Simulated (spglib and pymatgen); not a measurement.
Space group R-3m, hexagonal axes (No. 166); a = 10.497 Å, b = 10.497 Å, c = 11.213 Å, α = 90.00°, β = 90.00°, γ = 120.00°

| atom | site | symmetry | x | y | z |
|---|---|---|---|---|---|
| Re | 18g | .2 | 0.3478 | 0.3478 | 0.5000 |
| Pb | 6c | 3m | 0.0000 | 0.0000 | 0.3217 |
| Pb | 3a | -3m | 0.0000 | 0.0000 | 0.0000 |
| O | 18h | .m | 0.0250 | 0.5125 | 0.1444 |
| O | 18f | .2 | 0.0000 | 0.2964 | 0.0000 |
| O | 18h | .m | 0.1922 | 0.0961 | 0.1862 |

Problem. Which lines does a powder of this crystal give with Ag Kα radiation (λ = 0.560885 Å)?

Solution. Simulated powder pattern, Ag Kα, λ = 0.560885 Å (kinematic, ideal powder, no thermal factors, no anomalous dispersion; the 30 strongest lines at most, above 1 %, up to 2θ = 30°):

| 2θ (°) | d (Å) | I/Imax (%) | hkl |
|---|---|---|---|
| 4.55 | 7.061 | 2.5 | (1 0 -1 1) |
| 6.74 | 4.772 | 1.6 | (0 1 -1 2) |
| 8.61 | 3.738 | 6.9 | (0003) |
| 10.57 | 3.044 | 87 | (1 1 -2 3) |
| 10.62 | 3.030 | 100 | (3 0 -3 0) |
| 13.69 | 2.354 | 4.1 | (3 0 -3 3)+(0 3 -3 3) |
| 14.47 | 2.227 | 2.5 | (4 0 -4 1) |
| 15.01 | 2.148 | 32 | (2 2 -4 3) |
| 15.72 | 2.050 | 1.5 | (3 2 -5 1) |
| 17.26 | 1.869 | 12 | (0006) |
| 18.42 | 1.752 | 44 | (1 4 -5 3)+(4 1 -5 3) |
| 18.45 | 1.749 | 26 | (3 3 -6 0) |
| 19.30 | 1.673 | 1.4 | (3 2 -5 4) |
| 20.31 | 1.591 | 37 | (3 0 -3 6)+(0 3 -3 6) |
| 20.39 | 1.584 | 2.4 | (3 3 -6 3) |
| 21.16 | 1.527 | 1.4 | (2 3 -5 5) |
| 21.33 | 1.515 | 16 | (6 0 -6 0) |
| 21.83 | 1.481 | 1.6 | (4 3 -7 1) |
| 23.04 | 1.404 | 1.4 | (0 6 -6 3)+(6 0 -6 3) |
| 23.86 | 1.356 | 19 | (2 5 -7 3)+(5 2 -7 3) |
| 25.11 | 1.290 | 1.4 | (3 5 -8 1)+(7 0 -7 1) |
| 25.37 | 1.277 | 19 | (3 3 -6 6) |
| 26.19 | 1.238 | 6.3 | (4 4 -8 3) |
| 26.75 | 1.212 | 6.3 | (1 1 -2 9) |
| 27.54 | 1.178 | 1.4 | (3 5 -8 4)+(7 0 -7 4) |
| 27.57 | 1.177 | 14 | (0 6 -6 6)+(6 0 -6 6) |
| 28.33 | 1.146 | 12 | (7 1 -8 3)+(1 7 -8 3) |
| 28.35 | 1.145 | 11 | (6 3 -9 0) |
| 28.86 | 1.125 | 4.8 | (2 2 -4 9) |
| 28.90 | 1.124 | 1.3 | (5 3 -8 5)+(0 7 -7 5) |

The structure is the DFT-relaxed one (GGA, GGA+U or r2SCAN) of Materials Project entry mp-558655. Worked out with spglib and pymatgen to 0.01 Å.
